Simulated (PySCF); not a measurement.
Gas-phase reaction: borazine + 3 H ⇌ 3 BH + 3 NH2

Energies from PySCF, thermal terms from the rigid-rotor harmonic-oscillator model, ideal gas at 1 bar. † marks an energy on the PBE0/def2-TZVP geometry and frequencies; other levels use their own. 6-31G* has spherical d functions here. Open shells (unrestricted): H (multiplicity 2), NH2 (multiplicity 2); the rest are closed-shell singlets. B3LYP is the form with VWN-RPA correlation.

ωB97X-V/def2-TZVP† gives ΔH°(298 K) = 1785 kJ.

### Question
What do PBE0/def2-SVP†, B3LYP/6-31G*, M06-2X/def2-TZVP† give?

### Answer
PBE0/def2-SVP†: 1939 kJ; B3LYP/6-31G*: 1783 kJ; M06-2X/def2-TZVP†: 1823 kJ. For scale, ΔH°(298 K) is 1785 kJ at this level, 1780 kJ at ωB97M-V/def2-TZVP†, and runs from 1533 to 2133 kJ over the 18 levels computed.
